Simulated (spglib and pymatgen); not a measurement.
Space group Pnma (No. 62); a = 5.4080 Å, b = 3.3224 Å, c = 12.1545 Å, α = β = γ = 90.00°

```json
[
 {"atom": "Ta", "site": "4c", "symmetry": ".m.", "x": "0.0151", "y": "0.2500", "z": "0.1701"},
 {"atom": "Ni", "site": "4c", "symmetry": ".m.", "x": "0.0229", "y": "0.2500", "z": "0.4140"},
 {"atom": "P", "site": "4c", "symmetry": ".m.", "x": "0.1386", "y": "0.2500", "z": "0.6905"},
 {"atom": "P", "site": "4c", "symmetry": ".m.", "x": "0.1930", "y": "0.2500", "z": "0.9643"}
]
```

Question: Expand the sites to the full conventional cell.

Answer: 16 atoms, in fractional coordinates:

| atom | x | y | z |
|---|---|---|---|
| Ta | 0.0151 | 0.2500 | 0.1701 |
| Ta | 0.4849 | 0.7500 | 0.6701 |
| Ta | 0.5151 | 0.2500 | 0.3299 |
| Ta | 0.9849 | 0.7500 | 0.8299 |
| Ni | 0.0229 | 0.2500 | 0.4140 |
| Ni | 0.4771 | 0.7500 | 0.9140 |
| Ni | 0.5229 | 0.2500 | 0.0860 |
| Ni | 0.9771 | 0.7500 | 0.5860 |
| P | 0.1386 | 0.2500 | 0.6905 |
| P | 0.3614 | 0.7500 | 0.1905 |
| P | 0.6386 | 0.2500 | 0.8095 |
| P | 0.8614 | 0.7500 | 0.3095 |
| P | 0.1930 | 0.2500 | 0.9643 |
| P | 0.3070 | 0.7500 | 0.4643 |
| P | 0.6930 | 0.2500 | 0.5357 |
| P | 0.8070 | 0.7500 | 0.0357 |

Coordinates from mp-1188762 of the Materials Project (computed, not measured). (spglib and pymatgen; tolerance 0.01 Å.)
